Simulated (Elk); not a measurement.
## Mn3Sb: magnetism against biaxial strain

Aim: follow moments and order energies of Mn3Sb with biaxial strain.

Calculated with Elk 11.2.3 (patched build); PBEsol; all-electron APW+lo, Dirac cores, scalar-relativistic bands.

This is a report of a sequence of runs, with most program output left out.

## 1. The starting structure

Symmetry: Pm-3m, No. 221, cubic system. The conventional cell has a = 4.002 Å, b = 4.002 Å, c = 4.002 Å, α = 90.00°, β = 90.00°, γ = 90.00°. Mn has 4 Sb at 2.83 Å and 8 Mn at 2.83 Å nearest. Sb has 12 Mn at 2.83 Å nearest. Farther neighbours are not listed.

As a file:

```cif
data_structure
_symmetry_space_group_name_H-M 'Pm-3m'
_symmetry_Int_Tables_number 221
_cell_length_a 4.0017
_cell_length_b 4.0017
_cell_length_c 4.0017
_cell_angle_alpha 90.000
_cell_angle_beta 90.000
_cell_angle_gamma 90.000
_cell_volume 64.08
loop_
_atom_site_label
_atom_site_type_symbol
_atom_site_symmetry_multiplicity
_atom_site_Wyckoff_symbol
_atom_site_fract_x
_atom_site_fract_y
_atom_site_fract_z
_atom_site_occupancy
Mn1 Mn 3 c 0.00000 0.50000 0.50000 1
Sb1 Sb 1 a 0.00000 0.00000 0.00000 1
```

## 2. Factor 0.96, start ferro +++

The series opens at one end, with each start in turn.

Lengths normal to c scale by the factor; c is kept. Atoms keep their fractional places. The sphere radii are fixed at values that fit the tightest cell, so that all points share one basis rule.

Moments are seeded by fields in the spheres (the last three columns under atoms), set against the wanted direction and reduced each loop.

Input file elk.in:

```
! muffin-tin radii typed in the species files (bohr): Sb 2.6, Mn 2.4
tasks
  0

xctype
  22

rgkmax
  7.0

nempty
  14

swidth
  0.001

reducebf
  0.5

epsengy
  1e-05

maxscl
  100

lmaxi
  3

spinpol
  .true.

sppath
  './'

avec
  7.25963235160 0.00000000000 0.00000000000
  0.00000000000 7.25963235160 0.00000000000
  0.00000000000 0.00000000000 7.56211703291

atoms
  2
  'Mn.in'
  3
  0.0000000000 0.5000000000 0.5000000000   0.000000 0.000000 -0.105000
  0.5000000000 0.0000000000 0.5000000000   0.000000 0.000000 -0.105000
  0.5000000000 0.5000000000 0.0000000000   0.000000 0.000000 -0.105000
  'Sb.in'
  1
  0.0000000000 0.0000000000 0.0000000000   0.000000 0.000000 0.000000

ngridk
  6 6 6
```

Launch:

```sh
$ OMP_NUM_THREADS=4 elk
```

Run time: 4.9 min. Hardware: 4 threads of Arm Neoverse V1, shared host; peak memory 0.44 GiB; 19 min of CPU time.

Spin moment in the muffin-tin sphere by atom:

```csv
atom,spin moment in the muffin-tin sphere (μB)
Mn1,2.13
Mn2,2.13
Mn3,2.03
Sb4,-0.12
```

Read from the output:

```
density of states at the Fermi level : 1.899 states/eV/cell
moment between the spheres           : 0.08245 μB
magnetization                        : 6.258 μB
final state                          : ferromagnetic
```

After 26 cycles the largest moment stands at 2.13 μB.

## 3. Factor 0.96, start ferri ++-

elk.in: that of step 2 with these lines changed.

```diff
@@ -45,3 +45,3 @@
   0.5000000000 0.0000000000 0.5000000000   0.000000 0.000000 -0.105000
-  0.5000000000 0.5000000000 0.0000000000   0.000000 0.000000 -0.105000
+  0.5000000000 0.5000000000 0.0000000000   0.000000 0.000000 0.105000
   'Sb.in'
```

Launch:

```sh
$ OMP_NUM_THREADS=4 elk
```

Elapsed: 5.5 min, on 4 threads; peak memory 0.45 GiB.

Spin moment in the muffin-tin sphere by atom:

```csv
atom,spin moment in the muffin-tin sphere (μB)
Mn1,2.57
Mn2,2.57
Mn3,-3.07
Sb4,-0.02
```

This step gave:

```yaml
density_of_states_at_the_fermi_level: 3.259 states/eV/cell
moment_between_the_spheres: 0.02970 μB
magnetization: 2.076 μB
final_state: ferrimagnetic
```

It lies 54.3 meV a seeded atom under the parallel start, and its largest moment is 3.07 μB against 2.13 μB.

## 4. Factor 0.96, start no spin polarisation

Input file elk.in:

```
! muffin-tin radii typed in the species files (bohr): Sb 2.6, Mn 2.4
tasks
  0

xctype
  22

rgkmax
  7.0

nempty
  14

swidth
  0.001

epsengy
  1e-05

maxscl
  100

lmaxi
  3

sppath
  './'

avec
  7.25963235160 0.00000000000 0.00000000000
  0.00000000000 7.25963235160 0.00000000000
  0.00000000000 0.00000000000 7.56211703291

atoms
  2
  'Mn.in'
  3
  0.0000000000 0.5000000000 0.5000000000   0.000000 0.000000 0.000000
  0.5000000000 0.0000000000 0.5000000000   0.000000 0.000000 0.000000
  0.5000000000 0.5000000000 0.0000000000   0.000000 0.000000 0.000000
  'Sb.in'
  1
  0.0000000000 0.0000000000 0.0000000000   0.000000 0.000000 0.000000

ngridk
  6 6 6
```

Launch:

```sh
$ OMP_NUM_THREADS=4 elk
```

Run time: 23 s. Hardware: 4 threads; peak memory 0.16 GiB; 84 s of CPU time.

This step gave:

| Property | Result |
| --- | --- |
| density of states at the Fermi level | 17.05 states/eV/cell |
| final state | non-magnetic (no spin polarisation) |

It lies 549 meV a seeded atom over the parallel start.

## 5. Factor 1.04, start ferro +++

The other end of the series.

Input file elk.in:

```
! muffin-tin radii typed in the species files (bohr): Sb 2.6, Mn 2.4
tasks
  0

xctype
  22

rgkmax
  7.0

nempty
  14

swidth
  0.001

reducebf
  0.5

epsengy
  1e-05

maxscl
  100

lmaxi
  3

spinpol
  .true.

sppath
  './'

avec
  7.86460171423 0.00000000000 0.00000000000
  0.00000000000 7.86460171423 0.00000000000
  0.00000000000 0.00000000000 7.56211703291

atoms
  2
  'Mn.in'
  3
  0.0000000000 0.5000000000 0.5000000000   0.000000 0.000000 -0.105000
  0.5000000000 0.0000000000 0.5000000000   0.000000 0.000000 -0.105000
  0.5000000000 0.5000000000 0.0000000000   0.000000 0.000000 -0.105000
  'Sb.in'
  1
  0.0000000000 0.0000000000 0.0000000000   0.000000 0.000000 0.000000

ngridk
  6 6 6
```

Launch:

```sh
$ OMP_NUM_THREADS=4 elk
```

It took 6.7 min on 4 threads; peak memory 0.46 GiB; 26 min of CPU time.

Numbers from this step:

| Quantity | Value |
| --- | --- |
| density of states at the Fermi level | 5.308 states/eV/cell |
| moment between the spheres | 0.2508 μB |
| magnetization | 10.08 μB |
| final state | ferromagnetic |
| largest moment | 3.328 μB |

After 36 cycles the largest moment stands at 3.33 μB.

## 6. The series

Largest sphere moment against biaxial:

```csv
biaxial (factor),ferro +++ (μB),ferri ++- (μB)
0.9600,2.13,3.07
0.9800,2.19,3.23
1.0000,2.85,3.38
1.0200,3.07,3.55
1.0400,3.33,3.68
```

The energy less that of the parallel start by biaxial; values in meV a seeded atom:

```csv
biaxial (factor),ferri ++-,no spin polarisation
0.9600,-54.3,549
0.9800,-92.9,598
1.0000,-125,656
1.0200,-137,744
1.0400,-138,844
```

## 7. Summary of results

```json
{
  "moment, parallel start": "2.13 to 3.33 μB",
  "states met from spin-polarised starts": "ferrimagnetic and ferromagnetic"
}
```

In words: The moment of the parallel start goes from 2.13 μB at 0.96 to 3.33 μB at 1.04. The start ferri ++- goes from -54.3 to -138 meV a seeded atom against the parallel start. The spinless run goes from 549 to 844 meV a seeded atom against the parallel start.

[Logs and program files are shortened in this print: banners, set-up blocks, solver, clock and traceback lines can be left out without a mark of their own.]

[Logs are printed without paths, hosts, clocks, repeated set-up lines and the standing remarks that a program may print on its own settings, such as how far it seeks lower states.]

[Hosts, paths, dates, database ids (printed as entryN), source tags and the programs' standing remarks are cut or masked in the printed files.]

[Where a cell is said to come from a database of computed structures, the database is the Materials Project.]
